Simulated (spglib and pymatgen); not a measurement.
**YI₃: a form to analyse**

A powder of YI3 is trigonal.

Simulated powder pattern, Cu Kα, λ = 1.54184 Å (kinematic, ideal powder, no thermal factors, no anomalous dispersion; the 18 strongest lines at most, above 1 %, up to 2θ = 90°):

```json
[
 {"2θ (°)": "12.28", "I/Imax (%)": "10"},
 {"2θ (°)": "14.03", "I/Imax (%)": "8.4"},
 {"2θ (°)": "23.35", "I/Imax (%)": "5.7"},
 {"2θ (°)": "24.70", "I/Imax (%)": "15"},
 {"2θ (°)": "26.46", "I/Imax (%)": "100"},
 {"2θ (°)": "34.25", "I/Imax (%)": "35"},
 {"2θ (°)": "41.04", "I/Imax (%)": "28"},
 {"2θ (°)": "44.58", "I/Imax (%)": "25"},
 {"2θ (°)": "48.48", "I/Imax (%)": "13"},
 {"2θ (°)": "49.49", "I/Imax (%)": "17"},
 {"2θ (°)": "50.65", "I/Imax (%)": "5.3"},
 {"2θ (°)": "54.49", "I/Imax (%)": "8.7"},
 {"2θ (°)": "62.19", "I/Imax (%)": "8.7"},
 {"2θ (°)": "66.18", "I/Imax (%)": "13"},
 {"2θ (°)": "67.14", "I/Imax (%)": "13"},
 {"2θ (°)": "69.73", "I/Imax (%)": "5.8"},
 {"2θ (°)": "70.42", "I/Imax (%)": "7.8"},
 {"2θ (°)": "77.24", "I/Imax (%)": "8.7"}
]
```

### Question
Assign Miller indices and find the cell.

### Answer
Centring R, a = b = 7.6191 Å, c = 21.6287 Å, α = β = 90.00°, γ = 120.00°. Lines: 12.28° (0003), 14.03° (1 0 -1 1), 23.35° (1 1 -2 0), 24.70° (0006), 26.46° (1 1 -2 3)+(2 -1 -1 3), 34.25° (1 1 -2 6)+(2 -1 -1 6), 41.04° (3 0 -3 0), 44.58° (2 -1 -1 9)+(1 1 -2 9), 48.48° (3 0 -3 6)+(0 3 -3 6), 49.49° (4 -2 -2 3)+(2 2 -4 3), 50.65° (0 0 0 12), 54.49° (4 -2 -2 6)+(2 2 -4 6), 62.19° (2 2 -4 9)+(4 -2 -2 9), 66.18° (4 1 -5 3)+(1 4 -5 3), 67.14° (3 0 -3 12)+(0 3 -3 12), 69.73° (1 1 -2 15)+(2 -1 -1 15), 70.42° (1 4 -5 6)+(4 1 -5 6), 77.24° (5 -4 -1 9)+(5 -1 -4 9). The structure behind the pattern has space group R-3, hexagonal axes (No. 148); the lines alone need not fix it.

Structure: Materials Project mp-571442, relaxed with DFT. (spglib and pymatgen; tolerance 0.01 Å.)
